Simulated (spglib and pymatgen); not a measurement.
Space group Fm-3m (No. 225); a = b = c = 9.1272 Å, α = β = γ = 90.00°

```
atom  site  symmetry       x       y       z
----  ----  --------  ------  ------  ------
Rb      8c      -43m  0.2500  0.2500  0.2500
Na      4b      m-3m  0.5000  0.5000  0.5000
Pb      4a      m-3m  0.0000  0.0000  0.0000
F      24e      4m.m  0.0000  0.0000  0.2477
```

List all atoms of the conventional cell.

40 atoms, in fractional coordinates:

| atom | x | y | z |
|---|---|---|---|
| Rb | 0.2500 | 0.2500 | 0.2500 |
| Rb | 0.2500 | 0.2500 | 0.7500 |
| Rb | 0.2500 | 0.7500 | 0.2500 |
| Rb | 0.2500 | 0.7500 | 0.7500 |
| Rb | 0.7500 | 0.2500 | 0.2500 |
| Rb | 0.7500 | 0.2500 | 0.7500 |
| Rb | 0.7500 | 0.7500 | 0.2500 |
| Rb | 0.7500 | 0.7500 | 0.7500 |
| Na | 0.0000 | 0.0000 | 0.5000 |
| Na | 0.0000 | 0.5000 | 0.0000 |
| Na | 0.5000 | 0.0000 | 0.0000 |
| Na | 0.5000 | 0.5000 | 0.5000 |
| Pb | 0.0000 | 0.0000 | 0.0000 |
| Pb | 0.0000 | 0.5000 | 0.5000 |
| Pb | 0.5000 | 0.0000 | 0.5000 |
| Pb | 0.5000 | 0.5000 | 0.0000 |
| F | 0.0000 | 0.0000 | 0.2477 |
| F | 0.0000 | 0.0000 | 0.7523 |
| F | 0.0000 | 0.2477 | 0.0000 |
| F | 0.0000 | 0.2523 | 0.5000 |
| F | 0.0000 | 0.5000 | 0.2523 |
| F | 0.0000 | 0.5000 | 0.7477 |
| F | 0.0000 | 0.7477 | 0.5000 |
| F | 0.0000 | 0.7523 | 0.0000 |
| F | 0.2477 | 0.0000 | 0.0000 |
| F | 0.2477 | 0.5000 | 0.5000 |
| F | 0.2523 | 0.0000 | 0.5000 |
| F | 0.2523 | 0.5000 | 0.0000 |
| F | 0.5000 | 0.0000 | 0.2523 |
| F | 0.5000 | 0.0000 | 0.7477 |
| F | 0.5000 | 0.2477 | 0.5000 |
| F | 0.5000 | 0.2523 | 0.0000 |
| F | 0.5000 | 0.5000 | 0.2477 |
| F | 0.5000 | 0.5000 | 0.7523 |
| F | 0.5000 | 0.7477 | 0.0000 |
| F | 0.5000 | 0.7523 | 0.5000 |
| F | 0.7477 | 0.0000 | 0.5000 |
| F | 0.7477 | 0.5000 | 0.0000 |
| F | 0.7523 | 0.0000 | 0.0000 |
| F | 0.7523 | 0.5000 | 0.5000 |

The structure is the DFT-relaxed one (GGA, GGA+U or r2SCAN) of Materials Project entry mp-989569. By spglib and pymatgen, symprec 0.01 Å.
